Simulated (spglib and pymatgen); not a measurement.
Given:

```cif
data_AlF6InRb2
_chemical_formula_sum 'Rb2 Al1 In1 F6'
_space_group_name_H-M_alt 'P 1'
_space_group_IT_number 1
_cell_length_a 6.35807
_cell_length_b 6.35807
_cell_length_c 6.35807
_cell_angle_alpha 60.000
_cell_angle_beta 60.000
_cell_angle_gamma 60.000
loop_
_space_group_symop_operation_xyz
  'x, y, z'
loop_
_atom_site_label
_atom_site_type_symbol
_atom_site_fract_x
_atom_site_fract_y
_atom_site_fract_z
_atom_site_occupancy
Rb1 Rb 0.25000 0.25000 0.25000 1
Rb2 Rb 0.75000 0.75000 0.75000 1
Al1 Al 0.00000 0.00000 0.00000 1
In1 In 0.50000 0.50000 0.50000 1
F1 F 0.20514 0.20514 0.79486 1
F2 F 0.79486 0.79486 0.20514 1
F3 F 0.79486 0.20514 0.20514 1
F4 F 0.20514 0.79486 0.79486 1
F5 F 0.20514 0.79486 0.20514 1
F6 F 0.79486 0.20514 0.79486 1
```

Problem. Determine the space group and list the independent atoms.

Solution. Cubic, point group m-3m, Pearson symbol cF40; the primitive cell holds 10 atoms. Sites, in one of the equivalent choices of origin:

Space group Fm-3m (No. 225); a = b = c = 8.9917 Å, α = β = γ = 90.00°

| atom | site | symmetry | x | y | z |
|---|---|---|---|---|---|
| Rb | 8c | -43m | 0.2500 | 0.2500 | 0.2500 |
| Al | 4a | m-3m | 0.0000 | 0.0000 | 0.0000 |
| In | 4b | m-3m | 0.5000 | 0.5000 | 0.5000 |
| F | 24e | 4m.m | 0.0000 | 0.0000 | 0.2051 |

The structure is the DFT-relaxed one (GGA, GGA+U or r2SCAN) of Materials Project entry mp-1113775. (spglib and pymatgen; tolerance 0.01 Å.)
